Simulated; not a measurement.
Functionals side by side, with their cost (level): Ca3AsBr3 (P1, 7 atoms in the cell)

Cell: a = 5.9325 Å, b = 5.9325 Å, c = 5.9325 Å, α = 90.00°, β = 90.00°, γ = 90.00°.

Program: an electronic-structure code, default PAW files made with PBE; each row names its functional.

Base settings: basis.ecutwfc = 420 eV; kpoints.mp_grid.grid = 2 2 2; hamiltonian.xc = pbe0; hamiltonian.pseudopotentials = {kind: paw} (the program's default PAW files); scf.occupations.method = fixed.

Differences are taken from PBE0, a reference of convenience: it is no measurement, and no ranking of the functionals follows.

Core times come from one kind of shared machine and are given to one figure; runs under 30 s give none.

The starting cell comes from a database of computed structures (which also holds hypothetical and non-ambient phases and stackings), without a prior relaxation at this level. Its atoms were displaced at random from the sites of space group no. 221. The program's pressure includes its estimate of the finite-basis (Pulay) stress.

```csv
level,gap on the mesh less reference (eV),pressure less reference (GPa),largest difference in the force on any atom (eV/Å),core time / reference (rough)
PBEsol,-1.701,-1.42,0.055,–
HSE06,-0.708,0.04,0.001,2
PBE0,0.000,0.00,0.000,1
```

Keys are those of the program.
